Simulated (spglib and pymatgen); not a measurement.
## Ce2Fe17C3: one structure

Space group R-3m, hexagonal axes (No. 166); a = b = 8.7219 Å, c = 12.5008 Å, α = β = 90.00°, γ = 120.00°

```
atom  site  symmetry       x       y       z
----  ----  --------  ------  ------  ------
Ce      6c        3m  0.0000  0.0000  0.3420
Fe      9d      .2/m  0.5000  0.5000  0.5000
Fe     18f        .2  0.0000  0.2839  0.0000
Fe     18h        .m  0.5034  0.0068  0.1538
Fe      6c        3m  0.0000  0.0000  0.0952
C       9e      .2/m  0.0000  0.5000  0.0000
```

### Question
Which reflections appear in the electron diffraction pattern down [211]?

### Answer
one of each Friedel pair, out to 0.62 1/Å (kinematic intensities, thin crystal, no double diffraction; above 0.5 % of the strongest):

```tsv
hkl	g (1/Å)	d (Å)	I (%)
1 0 -2	0.208	4.815	0.7
2 -1 -3	0.332	3.013	10
1 1 -3	0.332	3.013	10
2 -3 -1	0.359	2.783	4.6
1 -3 1	0.359	2.783	4.6
2 0 -4	0.415	2.408	23
2 -4 0	0.459	2.180	100
3 -3 -3	0.464	2.155	57
0 3 -3	0.464	2.155	57
3 -2 -4	0.474	2.108	12
1 2 -4	0.474	2.108	12
3 -1 -5	0.532	1.881	6.3
2 1 -5	0.532	1.881	6.3
3 -5 -1	0.583	1.716	2.6
2 -5 1	0.583	1.716	2.6
3 0 -6	0.623	1.605	3.2
```

The structure is the DFT-relaxed one (GGA, GGA+U or r2SCAN) of Materials Project entry mp-1191404. Analysis: spglib and pymatgen, 0.01 Å.
